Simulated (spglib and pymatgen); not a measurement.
Given:

```
CELL_PARAMETERS angstrom
      7.50396     0.00000     0.00000
      0.00000    12.70116     0.00000
     -1.59006     0.00000     6.07934
ATOMIC_POSITIONS crystal
  Rb 0.74190 0.07781 0.29014
  Rb 0.25810 0.92219 0.70986
  Rb 0.25810 0.57781 0.20986
  Rb 0.74190 0.42219 0.79014
  B  0.29402 0.23191 0.30951
  B  0.70598 0.76809 0.69049
  B  0.70598 0.73191 0.19049
  B  0.29402 0.26809 0.80951
  Se 0.06034 0.17934 0.81685
  Se 0.93966 0.82066 0.18315
  Se 0.93966 0.67934 0.68315
  Se 0.06034 0.32066 0.31685
  Se 0.19602 0.40765 0.65886
  Se 0.80398 0.59235 0.34114
  Se 0.80398 0.90765 0.84114
  Se 0.19602 0.09235 0.15886
  Se 0.45225 0.19664 0.62005
  Se 0.54775 0.80336 0.37995
  Se 0.54775 0.69664 0.87995
  Se 0.45225 0.30336 0.12005
```

Determine the space group and list the independent atoms.

Monoclinic, point group 2/m, Pearson symbol mP20; the primitive cell holds 20 atoms. Sites, in one of the equivalent choices of origin:

Space group P2₁/c (No. 14); a = 7.5040 Å, b = 12.7012 Å, c = 6.2838 Å, α = 90.00°, β = 104.66°, γ = 90.00°

```
atom  site  symmetry       x       y       z
----  ----  --------  ------  ------  ------
Rb      4e         1  0.2581  0.5778  0.2099
B       4e         1  0.2940  0.2319  0.3095
Se      4e         1  0.0603  0.3207  0.3168
Se      4e         1  0.1960  0.0924  0.1589
Se      4e         1  0.4523  0.3034  0.1200
```

Coordinates from mp-10552 of the Materials Project (computed, not measured). Worked out with spglib and pymatgen to 0.01 Å.
